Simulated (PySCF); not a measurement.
Gas-phase reaction: Na2 + I2 = Na2I2

Energies from PySCF, thermal terms from the rigid-rotor harmonic-oscillator model, ideal gas at 1 bar. † marks an energy on the PBE0/def2-TZVP geometry and frequencies; other levels use their own. CCSD(T) freezes the core. All species are closed-shell singlets. For Na the outer core is correlated in a valence basis, which is rough. I: scalar-relativistic def2 core potential, no spin-orbit coupling. CCSD(T) isn't extrapolated to the basis-set limit.

```tsv
level	ΔH°(298 K), kJ
BLYP/def2-TZVP†	-487
CCSD(T)/def2-SVP†	-567
PBE/def2-TZVP†	(withheld)
PBE0/def2-TZVP	-529
r2SCAN/def2-TZVP†	-566
LDA/def2-TZVP†	(withheld)
ωB97M-V/def2-TZVP†	(withheld)
ωB97X-V/def2-TZVP†	(withheld)
```

Task: Some entries are withheld; supply them.

Result: 
- PBE/def2-TZVP†, ΔH°(298 K), kJ: -496
- LDA/def2-TZVP†, ΔH°(298 K), kJ: -514
- ωB97M-V/def2-TZVP†, ΔH°(298 K), kJ: -557
- ωB97X-V/def2-TZVP†, ΔH°(298 K), kJ: -568
